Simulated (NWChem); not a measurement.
Species: C2HBClF; SMILES B(F)(C#C)Cl

Results from NWChem. Coordinates come from a B3LYP/6-31G* (spherical d) optimisation. Level: PBE0/def2-SVPD; rows give the wavelength of the field.

```tsv
field	isotropic polarisability (bohr³)	anisotropy (bohr³)
static	50.0	32.8
1065 nm	50.5	33.5
589 nm	51.7	35.3
```
